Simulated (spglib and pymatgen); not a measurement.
Space group R3c, hexagonal axes (No. 161); a = b = 5.9238 Å, c = 14.9547 Å, α = β = 90.00°, γ = 120.00°

| atom | site | symmetry | x | y | z |
|---|---|---|---|---|---|
| Lu | 6a | 3. | 0.0000 | 0.0000 | 0.2785 |
| Bi | 6a | 3. | 0.0000 | 0.0000 | 0.4931 |
| O | 18b | 1 | 0.3660 | 0.0789 | 0.2167 |

**Question.** Treat the ions as point charges Lu +3, Bi +3, O -2: what are the Madelung potentials and the lattice sum per formula unit?

**Answer.** Ewald energy -155.49 eV per LuBiO3 (-15003 kJ/mol). Potentials: Lu (6a) -32.13 V, Bi (6a) -28.80 V, O (18b) 21.37 V (zero of potential: the cell average). This is the point-charge term alone, without repulsion, polarisation or covalency.

Coordinates from mp-1176501 of the Materials Project (computed, not measured). Analysis: spglib and pymatgen, 0.01 Å.
